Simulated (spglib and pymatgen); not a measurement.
## Hf$_{9}$Ni$_{11}$: one structure

Hf₉Ni₁₁: tetragonal, a = 9.9044 Å, b = 9.9044 Å, c = 6.3790 Å, α = 90.00°, β = 90.00°, γ = 90.00°.

### Question
Give the spacings of the planes (132) and (100) and the angle between them.

### Answer
d(132) = 2.235 Å, d(100) = 9.904 Å, angle between normals 77.0°; both lie in the zone [0 2 -3].

### Question
Give the spacings of the planes (-2 3 1) and (-1 3 0) and the angle between them.

### Answer
d(-2 3 1) = 2.523 Å, d(-1 3 0) = 3.132 Å, angle between normals 27.6°; both lie in the zone [-3 -1 -3].

### Question
Give the spacings of the planes (0 -1 1) and (-1 3 3) and the angle between them.

### Answer
d(0 -1 1) = 5.363 Å, d(-1 3 3) = 1.759 Å, angle between normals 66.0°; both lie in the zone [-6 -1 -1].

The structure is the DFT-relaxed one (GGA, GGA+U or r2SCAN) of Materials Project entry mp-1188785. (spglib and pymatgen; tolerance 0.01 Å.)
